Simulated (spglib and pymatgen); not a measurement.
# Rb₃VS₄: a form to analyse

```cif
data_Rb12S16V4
_chemical_formula_sum 'Rb12 V4 S16'
_space_group_name_H-M_alt 'Pnma'
_space_group_IT_number 62
_space_group_name_Hall '-P 2ac 2n'
_cell_length_a 9.46874
_cell_length_b 11.01992
_cell_length_c 9.45770
_cell_angle_alpha 90.000
_cell_angle_beta 90.000
_cell_angle_gamma 90.000
loop_
_atom_site_label
_atom_site_type_symbol
_atom_site_symmetry_multiplicity
_atom_site_Wyckoff_symbol
_atom_site_fract_x
_atom_site_fract_y
_atom_site_fract_z
_atom_site_occupancy
Rb1 Rb 8 d 0.04715 0.04265 0.79181 1
Rb2 Rb 4 c 0.35437 0.25000 0.08801 1
V1 V 4 c 0.21983 0.75000 0.01650 1
S1 S 4 c 0.20552 0.75000 0.24349 1
S2 S 4 c 0.49107 0.25000 0.42870 1
S3 S 8 d 0.17059 0.08873 0.45064 1
```

Problem. List the strongest reflections for neutron radiation (λ = 1.5401 Å).

Solution. Simulated powder pattern, neutron, λ = 1.5401 Å (kinematic, ideal powder, no thermal factors, coherent scattering alone; the 30 strongest lines at most, above 1 %, up to 2θ = 90°):

```tsv
2θ (°)	I/Imax (%)	hkl
20.96	41	(201)
24.77	40	(220)
24.78	44	(022)
25.99	40	(031)
26.53	48	(122)
27.67	53	(131)
29.44	96	(013)
29.81	75	(301)
29.84	32	(103)
30.77	100	(230)
31.24	99	(222)
32.23	70	(231)
34.07	44	(123)
35.10	33	(312)
37.94	87	(223)
39.19	41	(401)
42.61	35	(421)
48.77	38	(314)
50.47	66	(053)
51.96	31	(125)+(502)
55.38	35	(531)
58.93	33	(361)
59.31	43	(325)
60.58	34	(452)
61.87	45	(621)
62.61	33	(542)+(216)
64.87	45	(354)
65.07	31	(136)
65.28	55	(524)
84.62	47	(555)
```

The structure is the DFT-relaxed one (GGA, GGA+U or r2SCAN) of Materials Project entry mp-505721. (spglib and pymatgen; tolerance 0.01 Å.)
